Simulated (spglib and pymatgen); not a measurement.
KSi2HO5 in Pnma

```cif
data_H4K4O20Si8
_chemical_formula_sum 'K4 Si8 H4 O20'
_space_group_name_H-M_alt 'Pnma'
_space_group_IT_number 62
_space_group_name_Hall '-P 2ac 2n'
_cell_length_a 12.66689
_cell_length_b 8.26638
_cell_length_c 4.81117
_cell_angle_alpha 90.000
_cell_angle_beta 90.000
_cell_angle_gamma 90.000
loop_
_space_group_symop_operation_xyz
  'x, y, z'
  '-x, -y, -z'
  '-x+1/2, -y, z+1/2'
  'x+1/2, y, -z+1/2'
  'x+1/2, -y+1/2, -z+1/2'
  '-x+1/2, y+1/2, z+1/2'
  '-x, y+1/2, -z'
  'x, -y+1/2, z'
loop_
_atom_site_label
_atom_site_type_symbol
_atom_site_symmetry_multiplicity
_atom_site_Wyckoff_symbol
_atom_site_fract_x
_atom_site_fract_y
_atom_site_fract_z
_atom_site_occupancy
K1 K 4 c 0.03846 0.75000 0.46297 1
Si1 Si 8 d 0.18667 0.06192 0.97406 1
H1 H 4 a 0.00000 0.00000 0.00000 1
O1 O 8 d 0.21649 0.55043 0.24648 1
O2 O 8 d 0.07514 0.00583 0.84452 1
O3 O 4 c 0.18411 0.25000 0.08802 1
```

### Question
How many optical modes are there at Γ, of which symmetry, and which show in IR and Raman spectra?

### Answer
Point group mmm, 36 atoms in the primitive cell, 108 modes. Γ = 13Ag + 11B1g + 13B2g + 11B3g + 14Au + 16B1u + 14B2u + 16B3u. Acoustic: B1u + B2u + B3u. IR active: 15B1u + 13B2u + 15B3u. Raman active: 13Ag + 11B1g + 13B2g + 11B3g. Silent: 14Au. (Labels as in phonopy's character tables, standard setting.)

Structure: Materials Project mp-1203642, relaxed with DFT. By spglib and pymatgen, symprec 0.01 Å.
